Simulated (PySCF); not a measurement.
Gas-phase reaction: AlH + NH + 2 H₂ ⇌ AlH₃.NH₃

Computed with PySCF and rigid-rotor harmonic-oscillator thermochemistry at 1 bar. † marks an energy on the PBE0/def2-TZVP geometry and frequencies; other levels use their own. CCSD(T) freezes the core. 6-31G* has spherical d functions here. Open shells (unrestricted): NH (multiplicity 3); the rest are closed-shell singlets. B3LYP is the form with VWN-RPA correlation. Adducts (AlH₃.NH₃) have no counterpoise correction, and HF, PBE, BLYP, B3LYP and PBE0 lack dispersion. AlH₃.NH₃: computed as isolated molecules; such fragments, hydroxides, amides, oligomers or adducts are transient or little studied in the gas. CCSD(T) isn't extrapolated to the basis-set limit.

CCSD(T)/def2-TZVPP† gives ΔH°(298 K) = -620 kJ.

Question: What do r2SCAN/def2-TZVP†, B3LYP/6-31G*, PBE/def2-TZVP† give?

Answer: r2SCAN/def2-TZVP†: -646 kJ; B3LYP/6-31G*: -606 kJ; PBE/def2-TZVP†: -641 kJ. For scale, ΔH°(298 K) is -620 kJ at this level, -639 kJ at ωB97M-V/def2-TZVP†, and runs from -1013 to -458 kJ over the 20 levels computed.
